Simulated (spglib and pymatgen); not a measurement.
Space group C2/m (No. 12); a = 39.2329 Å, b = 3.9556 Å, c = 11.3797 Å, α = γ = 90.00°, β = 91.55°

```json
[
 {"atom": "Pr", "site": "4i", "symmetry": "m", "x": "0.1043", "y": "0.0000", "z": "0.0123"},
 {"atom": "Pr", "site": "4i", "symmetry": "m", "x": "0.3672", "y": "0.0000", "z": "0.3476"},
 {"atom": "Ho", "site": "4i", "symmetry": "m", "x": "0.2980", "y": "0.5000", "z": "0.0575"},
 {"atom": "Ho", "site": "4i", "symmetry": "m", "x": "0.4618", "y": "0.0000", "z": "0.2715"},
 {"atom": "Ho", "site": "4i", "symmetry": "m", "x": "0.1577", "y": "0.5000", "z": "0.3019"},
 {"atom": "Ho", "site": "4i", "symmetry": "m", "x": "0.2641", "y": "0.0000", "z": "0.3519"},
 {"atom": "Ho", "site": "4i", "symmetry": "m", "x": "0.0694", "y": "0.0000", "z": "0.3598"},
 {"atom": "Ho", "site": "2a", "symmetry": "2/m", "x": "0.0000", "y": "0.0000", "z": "0.0000"},
 {"atom": "S", "site": "4i", "symmetry": "m", "x": "0.0874", "y": "0.0000", "z": "0.7526"},
 {"atom": "S", "site": "4i", "symmetry": "m", "x": "0.1887", "y": "0.0000", "z": "0.6920"},
 {"atom": "S", "site": "4i", "symmetry": "m", "x": "0.2799", "y": "0.0000", "z": "0.5902"},
 {"atom": "S", "site": "4i", "symmetry": "m", "x": "0.4456", "y": "0.0000", "z": "0.4954"},
 {"atom": "S", "site": "4i", "symmetry": "m", "x": "0.1345", "y": "0.0000", "z": "0.4537"},
 {"atom": "S", "site": "4i", "symmetry": "m", "x": "0.0928", "y": "0.5000", "z": "0.2121"},
 {"atom": "S", "site": "4i", "symmetry": "m", "x": "0.4531", "y": "0.0000", "z": "0.0312"},
 {"atom": "S", "site": "4i", "symmetry": "m", "x": "0.3506", "y": "0.0000", "z": "0.0918"},
 {"atom": "S", "site": "4i", "symmetry": "m", "x": "0.1683", "y": "0.0000", "z": "0.1515"},
 {"atom": "S", "site": "4i", "symmetry": "m", "x": "0.0077", "y": "0.0000", "z": "0.2386"},
 {"atom": "S", "site": "4i", "symmetry": "m", "x": "0.2553", "y": "0.0000", "z": "0.1190"}
]
```

Primitive lattice vectors (Å):
```
19.6164  -1.9778   0.0000
19.6164   1.9778   0.0000
-0.3082   0.0000  11.3756
```

Q: Compute the reciprocal basis b1, b2, b3 (a_i·b_j = 2π δ_ij).

A: rows in 1/Å:
```
 0.1602  -1.5884   0.0043
 0.1602   1.5884   0.0043
 0.0000   0.0000   0.5523
```

Zone volume 0.2810 Å⁻³.

Q: Reduce the Γ-centred 8×8×4 Monkhorst–Pack mesh by symmetry and time reversal: how many points are left?

A: 78 of 256.

Structure: Materials Project mp-1202975, relaxed with DFT. (spglib and pymatgen; tolerance 0.01 Å.)
